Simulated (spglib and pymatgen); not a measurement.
Simulated powder pattern, Fe Kα, λ = 1.93735 Å (kinematic, ideal powder, no thermal factors, no anomalous dispersion; the 14 strongest lines at most, above 1 %, up to 2θ = 90°):

```csv
2θ (°),I/Imax (%)
17.95,38
29.51,29
34.76,7.4
36.36,100
42.23,90
52.36,11
55.80,13
61.25,59
64.39,7.6
69.44,7.2
73.36,37
77.21,20
80.05,7.6
84.74,7.6
```

Task: Pick the candidate that matches the pattern.
A. Pd(Se3Br)2, P-1 (No. 2), a = 4.5952 Å, b = 7.6662 Å, c = 8.0845 Å, α = 66.06°, β = 86.15°, γ = 80.40°
B. K2PdBr4, P4/mmm (No. 123), a = b = 7.4324 Å, c = 4.3321 Å, α = β = γ = 90.00°
C. Cs2As2Pd, Cmcm (No. 63), a = 7.0880 Å, b = 15.2438 Å, c = 6.3818 Å, α = β = γ = 90.00°
D. Cs2PdBr6, Fm-3m (No. 225), a = b = c = 10.7562 Å, α = β = γ = 90.00°

Result: D, Cs2PdBr6, Fm-3m (No. 225), a = b = c = 10.7562 Å, α = β = γ = 90.00°

Other candidates: Cs2As2Pd, DFT-relaxed, Materials Project mp-8857; Pd(Se3Br)2, DFT-relaxed, Materials Project mp-568146; K2PdBr4, DFT-relaxed, Materials Project mp-27138.

Structure: Materials Project mp-1205847, relaxed with DFT. Worked out with spglib and pymatgen to 0.01 Å.
